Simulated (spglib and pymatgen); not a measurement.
Film: ZrAlPt, P-62m (No. 189), a = b = 6.8241 Å, c = 3.9537 Å, α = β = 90.00°, γ = 120.00°.

Substrate: MgO, Fm-3m (No. 225), a = b = c = 4.1940 Å, α = β = γ = 90.00°; face (001).

Find a small coincidence cell for low-index faces of ZrAlPt on MgO (001), and its misfit.

Several could match; the one computed here: lattice matching after Zur and McGill, cells up to 250 Å², about 3 % in length and 1 % in angle, strain as put on the film; geometry alone, chemistry at the interface ignored.

```tsv
film face	film meshes	substrate meshes	area (Å²)	side 1 (Å)	side 2 (Å)	angle (°)	strain 1 (%)	strain 2 (%)
(001)	6	28	246.3	11.86	20.76	90.0	+0.4	+1.4
(100)	5	15	131.9	6.63	19.89	90.0	-2.8	+0.6
(110)	3	16	140.7	11.86	11.86	90.0	+0.4	+0.0
(101)	none	–	–	–	–	–	–	–
```

MgO: Structure: Materials Project mp-1265, relaxed with DFT.

Coordinates from mp-1080760 of the Materials Project (computed, not measured). Analysis: spglib and pymatgen, 0.01 Å.
